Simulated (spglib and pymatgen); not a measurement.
Consider the following.

```xyz
32
Lattice="10.9174 0.0000 0.0000 0.0000 10.9174 0.0000 0.0000 0.0000 5.4062" Properties=species:S:1:pos:R:3 pbc="T T T"
Hf     7.8200     8.9307     2.7300
Hf     7.4453     2.3613     0.0269
Hf     3.0974     1.9866     2.7300
Hf     3.4720     8.5560     0.0269
Hf     8.5560     7.4453     5.3794
Hf     8.9307     3.0974     2.6763
Hf     2.3613     3.4720     5.3794
Hf     1.9866     7.8200     2.6763
Hf     6.9930     5.1629     3.9016
Hf     0.2958     1.5343     1.1985
Hf     3.9244     5.7544     3.9016
Hf    10.6216     9.3830     1.1985
Hf     9.3830     0.2958     4.2077
Hf     5.1629     3.9244     1.5046
Hf     1.5343    10.6216     4.2077
Hf     5.7544     6.9930     1.5046
Hf     6.6248    10.0166     0.1408
Hf     6.3595     1.1661     2.8439
Hf     4.2926     0.9008     0.1408
Hf     4.5579     9.7513     2.8439
Hf     9.7513     6.3595     2.5623
Hf    10.0166     4.2926     5.2655
Hf     1.1661     4.5579     2.5623
Hf     0.9008     6.6248     5.2655
Ge     7.6854     5.0118     1.1590
Ge     0.4468     2.2267     3.8621
Ge     3.2320     5.9055     1.1590
Ge    10.4705     8.6906     3.8621
Ge     8.6906     0.4468     1.5441
Ge     5.0118     3.2320     4.2473
Ge     2.2267    10.4705     1.5441
Ge     5.9055     7.6854     4.2473
```

Question: Find the space group, the conventional cell and the occupied Wyckoff positions.

Answer: Tetragonal, point group 4/m, Pearson symbol tP32; the primitive cell holds 32 atoms. Sites, in one of the equivalent choices of origin:

Space group P4₂/n, origin choice 1 (No. 86); a = b = 10.9174 Å, c = 5.4062 Å, α = β = γ = 90.00°

| atom | site | symmetry | x | y | z |
|---|---|---|---|---|---|
| Hf | 8g | 1 | 0.6820 | 0.2163 | 0.0050 |
| Hf | 8g | 1 | 0.0271 | 0.1405 | 0.2217 |
| Hf | 8g | 1 | 0.3932 | 0.0825 | 0.0260 |
| Ge | 8g | 1 | 0.0409 | 0.2040 | 0.7144 |

Structure: Materials Project mp-1202616, relaxed with DFT. Analysis: spglib and pymatgen, 0.01 Å.
